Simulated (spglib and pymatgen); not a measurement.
Simulated powder pattern, Cu Kα1, λ = 1.54056 Å (kinematic, ideal powder, no thermal factors, no anomalous dispersion; the 14 strongest lines at most, above 1 %, up to 2θ = 90°):

| 2θ (°) | I/Imax (%) |
|---|---|
| 24.50 | 32 |
| 33.73 | 15 |
| 36.08 | 15 |
| 38.55 | 100 |
| 40.09 | 34 |
| 41.90 | 9.4 |
| 45.27 | 64 |
| 55.02 | 9.0 |
| 66.51 | 20 |
| 67.02 | 20 |
| 71.33 | 16 |
| 76.54 | 15 |
| 81.06 | 12 |
| 89.61 | 9.4 |

Task: To which candidate does the pattern belong?
(A) TaC, Fm-3m (No. 225), a = b = c = 4.4678 Å, α = β = γ = 90.00°
(B) TaS2, P-3m1 (No. 164), a = b = 3.3829 Å, c = 6.1680 Å, α = β = 90.00°, γ = 120.00°
(C) TaGe2, P6₂22 (No. 180), a = b = 4.9748 Å, c = 6.7416 Å, α = β = 90.00°, γ = 120.00°
(D) Ta5Ge3, I4/mcm (No. 140), a = b = 6.6348 Å, c = 12.0169 Å, α = β = γ = 90.00°

Result: C, TaGe2, P6₂22 (No. 180), a = b = 4.9748 Å, c = 6.7416 Å, α = β = 90.00°, γ = 120.00°

Other candidates: TaS2, DFT-relaxed, Materials Project mp-1690; TaC, DFT-relaxed, Materials Project mp-1086; Ta5Ge3, DFT-relaxed, Materials Project mp-17593.

Structure: Materials Project mp-7558, relaxed with DFT. (spglib and pymatgen; tolerance 0.01 Å.)
